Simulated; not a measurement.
# Converging the plane-wave cutoff for In4GeS4 (Pa-3) in a Python loop

Aim: find how far the plane-wave cutoff can be loosened while the forces stay near those of the strictest setting.

Calculated with an electronic-structure code; Kohn-Sham DFT, PBE, PAW, plane waves.

**1. The structure**

The cell holds 72 atoms: 32 In, 8 Ge and 32 S. Its edges and angles: a = 12.123 Å, b = 12.123 Å, c = 12.123 Å, α = 90.0°, β = 90.0°, γ = 90.0°. In4GeS4, space group Pa-3, entry of the Crystallography Open Database, 1 x 1 x 1 conventional cells; positions as in the entry.

**2. The script**

The script builds the cell with ASE, so the structure can be rebuilt from this text. Only Γ is sampled; the cell is 12.1 Å or more across in its periodic directions. A smearing of 0.05 eV is typed, for levels that come near the Fermi level; it changes nothing where a wide gap is open. The highest cutoff serves as the reference; forces are the test that matters for later relaxations, while absolute energies converge more slowly and partly cancel in differences.

File converge.py:

```python
import time
import warnings
import numpy as np
from ase.spacegroup import crystal
import dft as az

warnings.simplefilter("ignore", az.DeckWarning)
u = crystal(['In', 'In', 'Ge', 'S', 'S'], [[0.27286, 0.03324, 0.05975], [0.27539, 0.27539, 0.27539], [0.3993, 0.3993, 0.3993], [0.32652, 0.07267, 0.25671], [0.0745, 0.0745, 0.0745]],
            spacegroup=205, setting=1, cellpar=[12.1231, 12.1231, 12.1231, 90, 90, 90])
atoms = u.repeat([1, 1, 1])
atoms.wrap()
print("formula", atoms.get_chemical_formula(mode="reduce") if len(atoms) < 20 else atoms.get_chemical_formula())
print("cell (A, deg)", np.round(atoms.cell.cellpar(), 3))

base = (
    az.Crystal.from_ase(atoms)
    .calculation()
    .functional("pbe")
    .kpoints(1, 1, 1)
    .occupations("gaussian", width=0.05)
    .forces()
    .band_table()
    .stress()
)

def gap_of(report):
    e = np.concatenate(report["eigenvalues_ev"]); f = np.concatenate(report["occupations"])
    f = f / f.max()  # a half-filled level counts on both sides, so the gap is then zero
    return e[f > 0.3].max(), e[f < 0.7].min()

rows = []
for cutoff in [180, 260, 340, 420, 550]:
    start = time.time()
    try:
        r = base.basis(cutoff).run(threads=4).report
    except az.DftError as error:
        print(cutoff, 'failed:', str(error)[:110])
        continue
    homo, lumo = gap_of(r)
    rows.append((cutoff, r['free_energy_ev'] / len(atoms), np.array(r['forces_ev_ang']), max(lumo - homo, 0), np.trace(r['stress_gpa']) / 3, r['n_iterations'], time.time() - start))
    print(cutoff, f"F = {r['free_energy_ev']:.4f} eV, {r['n_iterations']} iterations, {time.time() - start:.0f} s", flush=True)

ref = rows[-1]
scale = np.sqrt(np.mean(ref[2] ** 2))
print(f"r.m.s. force of the reference: {scale:.3f} eV/A")
print("  cutoff  dE (meV/atom)  dF rms (meV/A)  dF (%)  gap (eV)  P (GPa)  iter  time (s)")
for name, e, f, gap, p, n, t in rows:
    df = np.sqrt(np.mean((f - ref[2]) ** 2))
    print(f"{str(name):>8s} {1000 * (e - ref[1]):14.2f} {1000 * df:15.2f} {100 * df / scale:7.2f} {gap:9.3f} {p:8.2f} {n:5d} {t:9.1f}")
```

The run is started by

```bash
python converge.py
```

Output:

```text
formula Ge8In32S32
cell (A, deg) [12.123 12.123 12.123 90.    90.    90.   ]
180 F = -241665.9616 eV, 10 iterations, 5 s
260 F = -242362.4032 eV, 8 iterations, 6 s
340 F = -242387.8876 eV, 8 iterations, 9 s
420 F = -242388.2439 eV, 8 iterations, 11 s
550 F = -242388.3229 eV, 8 iterations, 16 s
r.m.s. force of the reference: 0.080 eV/A
  cutoff  dE (meV/atom)  dF rms (meV/A)  dF (%)  gap (eV)  P (GPa)  iter  time (s)
     180       10032.80          224.64  281.02     1.007     0.45    10       5.2
     260         360.00           36.22   45.32     1.289     4.03     8       6.5
     340           6.05            1.69    2.11     1.301     3.82     8       8.6
     420           1.10            0.49    0.61     1.300     3.79     8      11.5
     550           0.00            0.00    0.00     1.300     3.78     8      16.3
```

Elapsed: 49 s, on 4 threads of Intel Xeon Platinum 8488C (Sapphire Rapids), shared host; peak memory 3.5 GiB; 3 min of CPU time.

**3. Results**

```yaml
reference_run: 550, 16 s
r_m_s_force_component_of_the_reference: 0.0799 eV/Å
largest_r_m_s_force_difference: 225 meV/Å (180)
smallest_r_m_s_force_difference: 0.485 meV/Å (420)
energy_differences: 1.10 to 10033 meV/atom
gap_on_the_mesh: 1.01 eV (180) to 1.30 eV (340)
pressure: 0.45 GPa (180) to 4.03 GPa (260)
```

The cheapest setting whose forces lie within 1 % of the reference is 420 eV, at 0.71 times the reference's time. Unless the band edges fold onto the sampled k-points, the gap at this level is narrower than the printed one, by up to an eV in wide bands, and a small gap may close. Local and semilocal functionals put gaps too low. Spin–orbit coupling is left out, and it can shift gaps where Ge states form a band edge. Notices that the program raised in these runs, those on memory apart (the script silences some of them): cutoff below recommended.

[Logs are printed without paths, hosts, clocks, repeated set-up lines and the standing remarks that a program may print on its own settings, such as how far it seeks lower states.]

[Hosts, paths, dates, database ids (printed as entryN), source tags and the programs' standing remarks are cut or masked in the printed files.]

[Scripts of this kind were picked in part by their result: those with far moves, changed bonds, near-zero gaps or large misses at database cells are mostly left out.]
